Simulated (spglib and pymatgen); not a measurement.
Simulated powder pattern, Cu Kα, λ = 1.54184 Å (kinematic, ideal powder, no thermal factors, no anomalous dispersion; the 14 strongest lines at most, above 1 %, up to 2θ = 90°):

```tsv
2θ (°)	I/Imax (%)
20.35	1.8
25.54	3.7
32.87	100
35.63	84
44.35	4.6
49.25	31
52.46	9.0
62.26	31
64.00	15
65.04	28
75.46	8.9
84.78	13
86.65	6.2
87.27	13
```

Question: Which structure gives this pattern?
(A) NdCd, Pm-3m (No. 221), a = b = c = 3.8446 Å, α = β = γ = 90.00°
(B) NdSb, Fm-3m (No. 225), a = b = c = 6.4068 Å, α = β = γ = 90.00°
(C) NdCd3, Fm-3m (No. 225), a = b = c = 7.2536 Å, α = β = γ = 90.00°
(D) NdCd2, P6/mmm (No. 191), a = b = 5.0394 Å, c = 3.4883 Å, α = β = 90.00°, γ = 120.00°

Answer: D, NdCd2, P6/mmm (No. 191), a = b = 5.0394 Å, c = 3.4883 Å, α = β = 90.00°, γ = 120.00°

Other candidates: NdCd3, DFT-relaxed, Materials Project mp-1186296; NdCd, DFT-relaxed, Materials Project mp-1059; NdSb, DFT-relaxed, Materials Project mp-1586.

Coordinates from mp-1008865 of the Materials Project (computed, not measured). (spglib and pymatgen; tolerance 0.01 Å.)
